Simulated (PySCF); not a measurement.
Gas-phase reaction: 2 CCl2 = C2Cl4

Energies from PySCF, thermal terms from the rigid-rotor harmonic-oscillator model, ideal gas at 1 bar. The comparison is the NASA 1993 polynomial table, which mixes measured and estimated data. † marks an energy on the PBE0/def2-TZVP geometry and frequencies. MP2 and CCSD(T) freeze the core. All species are closed-shell singlets. B3LYP is the form with VWN-RPA correlation. MP2 isn't extrapolated to the basis-set limit; its ΔH°(298 K) is -555.7 kJ in def2-SVP and -531.0 kJ in def2-TZVPP. CCSD(T) isn't extrapolated to the basis-set limit; its ΔH°(298 K) is -493.2 kJ in def2-SVP and -468.2 kJ in def2-TZVPP. The harmonic model lacks anharmonicity and excited electronic states, which grow with temperature; levels with a mode under 35 cm⁻¹ are left out. Soft modes under 120 cm⁻¹ make the harmonic entropy rough for C2Cl4. The table's entry may be an old estimate for CCl2, C2Cl4 (not checked at source). Warning, large T1 diagnostic: CCl2 (CCSD(T)/def2-SVP†).

log10 K (1 bar standard state):

| T (K) | table | B3LYP/def2-TZVP† | BLYP/def2-TZVP† | CCSD(T)/def2-SVP† | MP2/def2-SVP† | PBE0/def2-QZVP† |
|---|---|---|---|---|---|---|
| 500 | 41.2 | 36.7 | 32.9 | 41.7 | 48.2 | 41.0 |
| 1000 | 15.8 | 13.6 | 11.7 | 16.0 | 19.3 | 15.7 |
| 1600 | 6.3 | 5.0 | 3.8 | 6.6 | 8.6 | 6.4 |
| 1800 | 4.6 | 3.5 | 2.4 | 4.8 | 6.6 | 4.7 |
| 2000 | 3.2 | 2.2 | 1.3 | 3.5 | 5.1 | 3.3 |
Ten kJ in ΔG° is worth 1.04 decades in K at 500 K and 0.26 at 2000 K.
